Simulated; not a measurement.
Worked example: relaxation of the atoms of CuZn (P4mm, 2 atoms in the cell) in the unnamed code.

Method of the run: PBE (plane waves, PAW; the unnamed code).

The change in words: one atom moved by 0.15 angstrom; relax: default → atoms; relax.f_tol: default → 0.03 eV/Å. Reference geometry:
```yaml
crystal:
  lattice:
    - [2.94115, 0.00000, 0.00000]
    - [0.00000, 2.94115, 0.00000]
    - [0.00000, 0.00000, 2.94115]
  atoms:
    - { symbol: Zn, position: [0.50000, 0.50000, 0.50000] }
    - { symbol: Cu, position: [0.00000, 0.00000, 0.00000] }
```

Reference input (self-consistent single point, DFT, PBE, plane waves, default PAW files): basis.ecutwfc = 420 eV; kpoints.mp_grid.grid = 11 11 11; hamiltonian.xc = pbe; hamiltonian.pseudopotentials = {kind: paw} (the program's default PAW files); scf.occupations.method = gaussian; scf.occupations.width = 0.1 eV. This run's input differs from it in these lines:

```diff
@@ -7,3 +7,3 @@
   atoms:
-    - { symbol: Zn, position_ang: [1.470575, 1.470575, 1.470575] }
+    - { symbol: Zn, position_ang: [1.470575, 1.470575, 1.620574] }
     - { symbol: Cu, position_ang: [0.000000, 0.000000, 0.000000] }
@@ -22,2 +22,4 @@
     width: 0.1
+relax:
+  f_tol: 0.03
 output:
```

The program printed (abridged):

```
   [... SCF lines of the steps left out ...]
relax step   1: F+E_penalty+E_count = -9944.33075959 eV  Δ(F+E_penalty+E_count) = +0.000e0 eV  max|allowed force component| = 7.361e-1 eV/Å  Δτ_max = 0.0000 Å  (6 SCF iters, dr2 threshold 2.25e-5 eV, accepted)
relax step   2: F+E_penalty+E_count = -9944.36057135 eV  Δ(F+E_penalty+E_count) = -2.981e-2 eV  max|allowed force component| = 5.017e-1 eV/Å  Δτ_max = 0.0241 Å  (6 SCF iters, dr2 threshold 3.39e-5 eV, accepted)
relax step   3: F+E_penalty+E_count = -9944.38615894 eV  Δ(F+E_penalty+E_count) = -2.559e-2 eV  max|allowed force component| = 3.639e-3 eV/Å  Δτ_max = 0.0505 Å  (6 SCF iters, dr2 threshold 1.57e-5 eV, accepted)
relax step   4: F+E_penalty+E_count = -9944.38615912 eV  Δ(F+E_penalty+E_count) = -1.840e-7 eV  max|allowed force component| = 3.745e-3 eV/Å  Δτ_max = 0.0000 Å  (6 SCF iters, accepted)
the relaxation is at rest under the 8 symmetry operations that the run kept from its start: a minimum is not shown …
Free energy (F): -9944.386159 eV
Internal energy: -9944.383618 eV  (E = F + TS)
E sigma→0 (E₀):  -9944.384888 eV
Entropy (-TS):   -0.002541 eV (-1.271 meV/atom)
Fermi energy:    14.503895 eV
--- Forces (eV/Å), atoms counted from 1 ---
  atom   1  Zn     0.00000000     0.00000000    -0.00374456
  atom   2  Cu     0.00000000     0.00000000     0.00374481
--- Stress (GPa, compression-positive) ---
        2.658416       0.000000       0.000000
        0.000000       2.658416       0.000000
        0.000000       0.000000       2.658385
  P = ⅓ Tr σ = 2.6584 GPa (26.584 kbar)
  The stress holds the Pulay correction. Without it, at fixed plane waves, as pw.x and ABINIT print it: P = 2.5122 GPa
--- Relaxed structure (4 steps of the walk, 4 accepted, 0 SCFs on fresh bases) ---
  F+E_penalty+E_count = -9944.38615912 eV   max|allowed force component| = 3.745e-3 eV/Å
  atoms:
    - { symbol: Zn, position: [0.5, 0.5, 0.5256288847293464] }
    - { symbol: Cu, position: [-1.6370551862258266e-35, 0.0, 0.02537123427172463] }
```

The run converged.  The full log also holds: “iter 4 did not close the SCF: its close was put off for the readings that it lacked (scf_convergence_deferred on its scf_iter line)”. The full log also holds: “iter 2 did not close the SCF: its close was put off for the readings that it lacked (scf_convergence_deferred on its scf_iter line)”.

Summary of the result:
```
Item                                                    Result
-----------------------------------------------  -------------
Free energy E − TS (on the zero of these files)  -9944.3862 eV
Fermi level (on the code's own zero)                  14.50 eV
Pressure                                              2.66 GPa
Largest force (vector length)                       0.004 eV/Å
Relaxation steps                                             4
```

The starting cell has typed, rounded lattice constants, without a prior relaxation at this level. Its lattice was rescaled by up to half a per cent. For this run, on top of that: one atom moved by 0.15 angstrom. Spin polarisation is off. The relaxation keeps the symmetry of its start, so its end need not be a minimum. The unnamed code's pressure includes its estimate of the finite-basis (Pulay) stress.

Keys are those of the unnamed code.
